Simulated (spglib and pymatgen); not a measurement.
**H2 in Cmce**

Space group Cmce (No. 64); a = 5.247 Å, b = 5.134 Å, c = 4.142 Å, α = β = γ = 90.00°

| atom | site | symmetry | x | y | z |
|---|---|---|---|---|---|
| H | 8f | m.. | 0.0000 | 0.0467 | 0.0685 |

Q: What layers does a cut along (010) meet, and what is the surface unit cell?

A: Surface mesh 4.142 Å × 5.247 Å, angle 90.0°, area 21.73 Å². The stacking repeats (up to a lateral shift) every 2.567 Å. Layers (atoms within 0.1 Å grouped), per mesh:

| layer | height (Å) | atoms | gap to next (Å) |
|---|---|---|---|
| 1 | 0.00 | H2 | 0.48 |
| 2 | 0.48 | H2 | 2.09 |

Structure: Materials Project mp-973783, relaxed with DFT. Analysis: spglib and pymatgen, 0.01 Å.
